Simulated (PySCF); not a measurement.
Gas-phase reaction: AlCl3 + NH + 5 HCl = AlH3.NH3 + 4 Cl2

Energies from PySCF, thermal terms from the rigid-rotor harmonic-oscillator model, ideal gas at 1 bar. † marks an energy on the PBE0/def2-TZVP geometry and frequencies; other levels use their own. MP2 and CCSD(T) freeze the core. Open shells (unrestricted): NH (multiplicity 3); the rest are closed-shell singlets. B3LYP is the form with VWN-RPA correlation. Adducts (AlH3.NH3) have no counterpoise correction, and HF, PBE, BLYP, B3LYP and PBE0 lack dispersion. AlH3.NH3: computed as isolated molecules; such fragments, hydroxides, amides, oligomers or adducts are transient or little studied in the gas. MP2 isn't extrapolated to the basis-set limit; its ΔH°(298 K) is 795.7 kJ in def2-SVP and 722.6 kJ in def2-TZVPP. CCSD(T) isn't extrapolated to the basis-set limit; its ΔH°(298 K) is 765.7 kJ in def2-SVP and 705.2 kJ in def2-TZVPP. The harmonic model lacks anharmonicity and excited electronic states, which grow with temperature; levels with a mode under 35 cm⁻¹ are left out.

ΔH° and ΔS° at 298 K: B3LYP/def2-TZVP† 634 kJ, -268 J/K; CCSD(T)/def2-TZVPP† 705 kJ, -268 J/K; HF/def2-TZVP† 901 kJ, -268 J/K; MP2/def2-SVP† 796 kJ, -268 J/K; PBE/def2-SVP 602 kJ, -264 J/K; PBE/def2-TZVP† 570 kJ, -268 J/K.

Question: With the heat capacities included, give log10 K (1 bar) at 500, 1200, 1400, 1600, 1800 K from B3LYP/def2-TZVP†, CCSD(T)/def2-TZVPP†, HF/def2-TZVP†, MP2/def2-SVP†, PBE/def2-SVP, PBE/def2-TZVP†.

Answer: 
```tsv
T (K)	B3LYP/def2-TZVP†	CCSD(T)/def2-TZVPP†	HF/def2-TZVP†	MP2/def2-SVP†	PBE/def2-SVP	PBE/def2-TZVP†
500	-80.3	-87.8	-108.3	-97.2	-76.8	-73.7
1200	-41.9	-45.0	-53.5	-48.9	-40.2	-39.1
1400	-37.9	-40.6	-47.9	-43.9	-36.4	-35.5
1600	-34.9	-37.2	-43.6	-40.2	-33.5	-32.8
1800	-32.5	-34.6	-40.3	-37.2	-31.3	-30.7
```
